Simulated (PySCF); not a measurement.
AlCl₂, SMILES [Cl][Al+][Cl], charge +1.

The structure is a stationary point at TPSSh-D3(BJ)/def2-TZVP. The spin state was assumed, not searched. The isomer is the one that the SMILES or the coordinates give; other isomers of the formula were not compared.

Computed with TDA-ωB97X/def2-SVPD in PySCF 2.14.0.

Vertical excitations; the highest root listed may be one member of a degenerate set. The molecule is in vacuum. State labels are in the subgroup D2h.

Computed lowest excited states:
```tsv
state	symmetry	energy (eV)	λ (nm)	f	main pairs
S1	B3g	6.05	205	0.000	HOMO→LUMO (degenerate set)
S2	B2g	6.05	205	0.000	HOMO−1→LUMO (degenerate set)
S3	B3u	6.49	191	0.055	HOMO−2→LUMO (degenerate set)
S4	B2u	6.49	191	0.055	HOMO−3→LUMO (degenerate set)
S5	Au	7.67	162	0.000	HOMO→LUMO+2 49 %, HOMO−1→LUMO+1 49 %
S6	Au	7.73	160	0.000	HOMO−1→LUMO+1, HOMO→LUMO+2 (degenerate set)
S7	B1u	7.73	160	0.000	HOMO−1→LUMO+2, HOMO→LUMO+1 (degenerate set)
S8	B1u	7.82	158	0.021	HOMO−4→LUMO 60 %, HOMO→LUMO+1 19 %, HOMO−1→LUMO+2 19 %
S9	B1g	7.97	156	0.000	HOMO−3→LUMO+2 49 %, HOMO−2→LUMO+1 49 %
S10	B1g	8.05	154	0.000	HOMO−2→LUMO+1 49 %, HOMO−3→LUMO+2 49 %
T1	B2g	5.74	216	0	HOMO−1→LUMO (degenerate set)
T2	B3g	5.74	216	0	HOMO→LUMO (degenerate set)
T3	B3u	6.10	203	0	HOMO−2→LUMO (degenerate set)
T4	B2u	6.10	203	0	HOMO−3→LUMO (degenerate set)
```
Triplets are in the Tamm–Dancoff approximation.
